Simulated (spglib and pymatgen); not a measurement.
## KCuF₃: one structure

```yaml
crystal:
  lattice:
    - [-2.88451, 2.88451, 4.05940]
    - [2.88451, -2.88451, 4.05940]
    - [2.88451, 2.88451, -4.05940]
  atoms:
    - { symbol: K, position: [0.25000, 0.25000, 0.00000] }
    - { symbol: K, position: [0.75000, 0.75000, 0.00000] }
    - { symbol: Cu, position: [0.50000, 0.00000, 0.50000] }
    - { symbol: Cu, position: [0.00000, 0.50000, 0.50000] }
    - { symbol: F, position: [0.75681, 0.25681, 0.01362] }
    - { symbol: F, position: [0.24319, 0.74319, 0.98638] }
    - { symbol: F, position: [0.25681, 0.24319, 0.50000] }
    - { symbol: F, position: [0.74319, 0.75681, 0.50000] }
    - { symbol: F, position: [0.25000, 0.75000, 0.50000] }
    - { symbol: F, position: [0.75000, 0.25000, 0.50000] }
```

Question: Write the same structure as an XYZ file.

Answer: 
```xyz
10
Lattice="-2.8845 2.8845 4.0594 2.8845 -2.8845 4.0594 2.8845 2.8845 -4.0594" Properties=species:S:1:pos:R:3 pbc="T T T"
K      0.0000     0.0000     2.0297
K      0.0000     0.0000     6.0891
Cu     0.0000     2.8845     0.0000
Cu     2.8845     0.0000     0.0000
F     -1.4030     1.4815     4.0594
F      4.2875     1.4030     0.0000
F      1.4030     1.4815     0.0000
F      1.4815     1.4030     4.0594
F      2.8845     0.0000     2.0297
F      0.0000     2.8845     2.0297
```

Structure: Materials Project mp-3682, relaxed with DFT. Worked out with spglib and pymatgen to 0.01 Å.
